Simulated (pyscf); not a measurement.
Single points on ωB97X-D3(BJ)/def2-SVP structures (PySCF, gas phase).

**Question.** Estimate by transition-state theory the rate constant of H₂B–O–GeH₃ (SMILES B[O][GeH3]) + HCl (SMILES Cl) → Cl–GeH₃ (SMILES [Cl][GeH3]) + H₂B–OH (SMILES BO) (singlet surface; Ge–O, Cl–H broken, Cl–Ge, H–O formed) at 600 K, with ωB97M-D3(BJ)/def2-TZVP energies (ideal gas, 1 atm, RRHO with modes under 100 cm⁻¹ raised to 100, one conformer, R ln 2 for chiral ones without a mode under 150 cm⁻¹; no tunnelling).

**Answer.** The electronic barrier is 12.5 kcal/mol and the thermal terms add +22.6, so ΔG‡ = 35.1 kcal/mol. With k_BT/h = 1.25e+13 s⁻¹ and RT = 1.192 kcal/mol, and a volume of 8.18e-20 cm³ per molecule at 1 atm, k = 1.7e-19 cm³ molecule⁻¹ s⁻¹. Wigner's tunnelling factor for 217i cm⁻¹ would be 1.01. A shift of 1 kcal/mol in the barrier changes k by a factor 2.3. On the reactant side the descent ends in a complex, 5.8 kcal/mol under the separated species and 17.2 kcal/mol under the saddle at ωB97X-D3(BJ)/def2-TZVP. On the product side the descent ends in a complex, 4.4 kcal/mol under the separated species and 28.5 kcal/mol under the saddle at ωB97X-D3(BJ)/def2-TZVP. One saddle was located; it need not be the lowest between these sides. Elements up to Kr have no core potential and no relativistic terms here.
